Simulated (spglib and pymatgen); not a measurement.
Space group Pbam (No. 55); a = 6.0468 Å, b = 11.6856 Å, c = 3.6306 Å, α = 90.00°, β = 90.00°, γ = 90.00°

```
atom  site  symmetry       x       y       z
----  ----  --------  ------  ------  ------
Y       4g       ..m  0.1269  0.1498  0.0000
B       4h       ..m  0.2865  0.3136  0.5000
B       4h       ..m  0.3664  0.4678  0.5000
B       4h       ..m  0.3860  0.0472  0.5000
B       4h       ..m  0.4759  0.1931  0.5000
W       4g       ..m  0.1305  0.4158  0.0000
```

Do the factor-group analysis of the Γ-point phonons.

Point group mmm, 24 atoms in the primitive cell, 72 modes. Γ = 12Ag + 12B1g + 6B2g + 6B3g + 6Au + 6B1u + 12B2u + 12B3u. Acoustic: B1u + B2u + B3u. IR active: 5B1u + 11B2u + 11B3u. Raman active: 12Ag + 12B1g + 6B2g + 6B3g. Silent: 6Au. (Labels as in phonopy's character tables, standard setting.)

The structure is the DFT-relaxed one (GGA, GGA+U or r2SCAN) of Materials Project entry mp-1190755. By spglib and pymatgen, symprec 0.01 Å.
